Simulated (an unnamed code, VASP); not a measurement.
# Cross-check of SiSe between VASP and the unnamed code, part 2 of 2

Aim: how closely do two programs agree when they are given the same cell, functional and k mesh? Of the first pair: The structure shown is the start of the unnamed-code relaxation below; VASP solves that cell, so the two are compared at the walk's first step.

VASP 6.6.1 and the unnamed code.

So far: Starting point; the unnamed code: relaxation, PBE; VASP: single point, PBE, start cell, pair 1.

## 3. VASP: single point, PBE, start cell, pair 1 (continued)

Level of this step: PBE; plane waves and PAW (Se, Si) (VASP).

Numbers of over 12 decimals in the logs are rounded to 6 here.

OUTCAR, selected parts (step 3):

```text
ion  position               nearest neighbor table
   1  0.000  0.000  0.285-   3 2.45   4 2.49   4 2.49
   2  0.500  0.500  0.358-   4 2.45   3 2.49   3 2.49
   3  0.891  0.000  0.368-   1 2.45   2 2.49   2 2.49
   4  0.391  0.500  0.276-   2 2.45   1 2.49   1 2.49

  LATTYP: Found a simple orthorhombic cell.
 ALAT       =     3.6910750000
 B/A-ratio  =     1.1465968586
 C/A-ratio  =     7.9054833619

 Subroutine GETGRP returns: Found  4 space group operations
 (whereof  2 operations were pure point group operations)

The static configuration has the point symmetry C_1h.
 The point group associated with its full space group is C_2v.

 Found     16 irreducible k-points:

   k-points           NKPTS =     16   k-points in BZ     NKDIM =     16   number of bands    NBANDS=     16

   dimension x,y,z NGX =    28 NGY =   24 NGZ =  192
   dimension x,y,z NGXF=    56 NGYF=   48 NGZF=  384

   ENCUT  =  400.0 eV  29.40 Ry    5.42 a.u.   6.90  6.02 47.58*2*pi/ulx,y,z

   NELECT =      20.0000    total number of electrons

 k-points in reciprocal lattice and weights: Automatic mesh
   0.00000000  0.00000000  0.00000000       0.024
   0.16666667  0.00000000  0.00000000       0.048
   0.33333333  0.00000000  0.00000000       0.048
   0.50000000  0.00000000  0.00000000       0.024
   0.00000000  0.14285714  0.00000000       0.048
   0.16666667  0.14285714  0.00000000       0.095
   0.33333333  0.14285714  0.00000000       0.095
   0.50000000  0.14285714  0.00000000       0.048
   0.00000000  0.28571429  0.00000000       0.048
[...]
0.33333333  0.42857143  0.00000000       0.095
   0.50000000  0.42857143  0.00000000       0.048

 dipolmoment           0.000000      0.000000      0.000003 electrons x Angstroem

 average (electrostatic) potential at core
       1 -61.4339       2 -61.4339       3 -92.5735       4 -92.5735

 E-fermi :  -2.2538

 k-point     1 :       0.0000    0.0000    0.0000
  band No.  band energies     occupation
    ...
      6      -6.9843      2.00000
      7      -6.3718      2.00000
      8      -4.8310      2.00000
      9      -4.6786      2.00000
     10      -2.6787      1.99959
     11      -1.8980      0.00162
     12      -0.7218      0.00000
     13       0.2434      0.00000
     14       1.1322      0.00000
     15       1.2358      0.00000
    ...

 k-point     2 :       0.1667    0.0000    0.0000
  band No.  band energies     occupation
    ...
      6      -6.3495      2.00000
      7      -6.2151      2.00000
      8      -4.6731      2.00000
      9      -3.8847      2.00000
     10      -3.2303      2.00000
     11      -1.5077      0.00000
     12      -0.3728      0.00000
     13      -0.2905      0.00000
     14       0.5837      0.00000
     15       1.3749      0.00000
    ...

 k-point     3 :       0.3333    0.0000    0.0000
  band No.  band energies     occupation
    ...
      6      -5.7815      2.00000
      7      -5.4512      2.00000
      8      -4.7880      2.00000
      9      -3.9183      2.00000
     10      -2.6469      1.99923
     11      -1.3491      0.00000
     12      -0.8554      0.00000
     13      -0.1583      0.00000
     14       0.1110      0.00000
     15       0.8680      0.00000
    ...

  Total        1.8788230      1.6846956      0.1954106      0.0000000      0.0000000      0.0000000
  in kB        6.6038724      5.9215342      0.6868484      0.0000000      0.0000000      0.0000000
  external PRESSURE =       4.4040850 kB  Pullay stress =       0.0000000 kB

  energy-cutoff  :      400.00
  volume of cell :      455.82
      direct lattice vectors                 reciprocal lattice vectors
     4.232175000  0.000000000  0.000000000     0.236285125  0.000000000  0.000000000
     0.000000000  3.691075000  0.000000000     0.000000000  0.270923782  0.000000000
     0.000000000  0.000000000 29.179732000     0.000000000  0.000000000  0.034270363

 POSITION                                       TOTAL-FORCE (eV/Angst)
 -----------------------------------------------------------------------------------
      0.00000      0.00000      8.32847         0.000593      0.000000     -0.219695
      2.11609      1.84554     10.45534         0.000593      0.000000      0.219695
      3.77087      0.00000     10.73684        -0.000593      0.000000     -0.094486
      1.65478      1.84554      8.04698        -0.000593      0.000000      0.094486
 -----------------------------------------------------------------------------------
    total drift:                               -0.000344     -0.000215      0.000100

  FREE ENERGIE OF THE ION-ELECTRON SYSTEM (eV)
  ---------------------------------------------------
  free  energy   TOTEN  =       -17.4625465635 eV

  energy  without entropy=      -17.4625054396  energy(sigma->0) =      -17.46252600

 vacuum level on the upper side and lower side of the slab         1.854         1.854

 total charge
# of ion       s       p       d       tot
------------------------------------------
    1        1.471   2.335   0.048   3.854
    2        1.471   2.335   0.048   3.854
    3        0.927   0.613   0.000   1.540
    4        0.927   0.613   0.000   1.540
--------------------------------------------------
tot          4.796   5.896   0.096  10.789

[... 3 further parts left out ...]
```

## 4. Side by side

Known differences besides the potentials themselves: the unnamed code cuts the interaction across the vacuum, VASP repeats the sheet with a dipole correction (LDIPOL); the data sets hold 40 valence electrons in the unnamed code (on its default PAW (the set named soft_2) files) and 20 in VASP; the cutoff is 420 eV in the unnamed code and 400 eV in VASP. Total energies have different zeros and are not compared.

Forces (eV/Å; atoms numbered as in POSCAR):

| atom | unnamed code x, y, z | VASP x, y, z |
| --- | --- | --- |
| Se1 | -0.001, 0.000, -0.221 | 0.001, 0.000, -0.220 |
| Se2 | -0.001, 0.000, 0.221 | 0.001, 0.000, 0.220 |
| Si3 | 0.001, 0.000, -0.099 | -0.001, 0.000, -0.094 |
| Si4 | 0.001, 0.000, 0.099 | -0.001, 0.000, 0.094 |

The forces differ by 2.1 meV/Å r.m.s., which is 2.2 % of the r.m.s. force of 0.098 eV/Å (both taken over all components). Where the cell holds vacuum, a pressure given here is an average over it and none of the material.

## 5. The unnamed code: relaxation, PBE

This run makes the geometry at which the two programs are then compared.

The structure compared here is the end of the unnamed-code relaxation.

This is the run of step 2 again, met here at its other cell.

## 6. VASP: single point, PBE, relaxed cell, pair 2

The same cell, functional, mesh and smearing now go to VASP, with its own data sets.

File INCAR:

```
SYSTEM = SiSe
PREC = Accurate
ENCUT = 400
EDIFF = 1E-06
NELM = 120
ISMEAR = -1
SIGMA = 0.05
LREAL = .FALSE.
ALGO = Normal
GGA = PE
NBANDS = 16
LORBIT = 11
LWAVE = .FALSE.
LCHARG = .FALSE.
ISIF = 2
LDIPOL = .TRUE.
IDIPOL = 3
DIPOL = 0.5 0.5 0.322
LVHAR = .TRUE.
LASPH = .TRUE.
GGA_COMPAT = .FALSE.
EFERMI = MIDGAP
NELMDL = -8
KPAR = 2
```

File POSCAR:

```
SiSe
1.0
    4.3841915260      0.0000000000      0.0000000000
    0.0000000000      3.7393021426      0.0000000000
    0.0000000000      0.0000000000     29.1797318805
Se Si
2 2
Direct
    0.0018765597      0.0000000000      0.2802400261
    0.5018765597      0.5000000000      0.3634883014
    0.8891234403      0.0000000000      0.3625105374
    0.3891234403      0.5000000000      0.2812177900
```

File KPOINTS:

```
Automatic mesh
0
Gamma
6 7 1
0 0 0
```

Potentials, in the order of the species: Se and Si (PBE family, release 64).

Run with:

```console
$ mpirun -np 2 vasp_std
```

The log of the run:

```text
[... set-up lines as in an earlier step ...]
 entering main loop
       N       E                     dE             d eps       ncg     rms          rms(c)
DAV:   1     0.132918699970E+03    0.13292E+03   -0.49516E+03   512   0.669E+02
DAV:   2     0.989524968326E+00   -0.13193E+03   -0.12566E+03   832   0.133E+02
DAV:   3    -0.171421606668E+02   -0.18132E+02   -0.17984E+02   704   0.618E+01
DAV:   4    -0.176878240628E+02   -0.54566E+00   -0.54385E+00   688   0.131E+01
[...]
DAV:  22    -0.175777470405E+02   -0.53054E-05   -0.14483E-07   584   0.130E-03    0.279E-04
DAV:  23    -0.175777512688E+02   -0.42284E-05   -0.12427E-07   488   0.104E-03    0.307E-04
DAV:  24    -0.175777520025E+02   -0.73363E-06   -0.12076E-08   520   0.456E-04
   1 F= -.17577752E+02 E0= -.17577741E+02  d E =-.214974E-04
```

OUTCAR, selected parts (step 6):

```text
  Total        0.0073388     -0.0052511     -0.0091396      0.0000000      0.0000000      0.0000000
  in kB        0.0245796     -0.0175872     -0.0306109      0.0000000      0.0000000      0.0000000
  external PRESSURE =      -0.0078728 kB  Pullay stress =       0.0000000 kB

 POSITION                                       TOTAL-FORCE (eV/Angst)
 -----------------------------------------------------------------------------------
      0.00823      0.00000      8.17733         0.002877      0.000000     -0.000269
      2.20032      1.86965     10.60649         0.002877      0.000000      0.000269
      3.89809      0.00000     10.57796        -0.002877      0.000000      0.003165
      1.70599      1.86965      8.20586        -0.002877      0.000000     -0.003165
 -----------------------------------------------------------------------------------
    total drift:                               -0.000229      0.000000      0.000036

  FREE ENERGIE OF THE ION-ELECTRON SYSTEM (eV)
  ---------------------------------------------------
  free  energy   TOTEN  =       -17.5777520025 eV

  energy  without entropy=      -17.5777305051  energy(sigma->0) =      -17.57774125

[... 1 part as in an earlier step ...]

[... 2 further parts left out ...]
[key lines of the parts left out:]
E-fermi :  -2.3239
```

## 7. Comparison

What differs besides the data sets and the points named for the pairs above, as far as they apply: the data sets hold 40 valence electrons in the unnamed code (on its default PAW (the set named soft_2) files) and 20 in VASP. Total energies have different zeros and are not compared.

The two programs side by side:

| quantity | unnamed code | VASP | difference |
| --- | --- | --- | --- |
| gap on the k mesh (eV) | 0.832 | 0.833 | -0.001 |

The largest component of a force difference here is 4 meV/Å. A gap on the mesh is an upper bound, since the band edges may lie between its points. Where the cell holds vacuum, a pressure given here is an average over it and none of the material.

## 8. What came out

* r.m.s. force difference (single point, PBE, start cell, pair 1): 2.1 meV/Å
* difference in gap on the k mesh (single point, PBE, relaxed cell, pair 2): -0.0012 eV

In words: The r.m.s. force difference is 2.1 meV/Å (single point, PBE, start cell, pair 1), within the 12 meV/Å picked in this series as the mark of a large difference. The data sets hold unlike numbers of valence electrons (40 in the unnamed code and 20 in VASP), so part of the differences may come from the potentials. How closely two codes agree says nothing of how well the functional describes the real material.

[Lines on the potential files, build, host, timing and source positions are cut from VASP's logs without a mark.]

[Logs are printed without paths, hosts, clocks, repeated set-up lines and the standing remarks that a program may print on its own settings, such as how far it seeks lower states.]

[Hosts, paths, dates, database ids (printed as entryN), source tags and the programs' standing remarks are cut or masked in the printed files.]

[VASP runs that did not converge can be left out without a line of their own.]
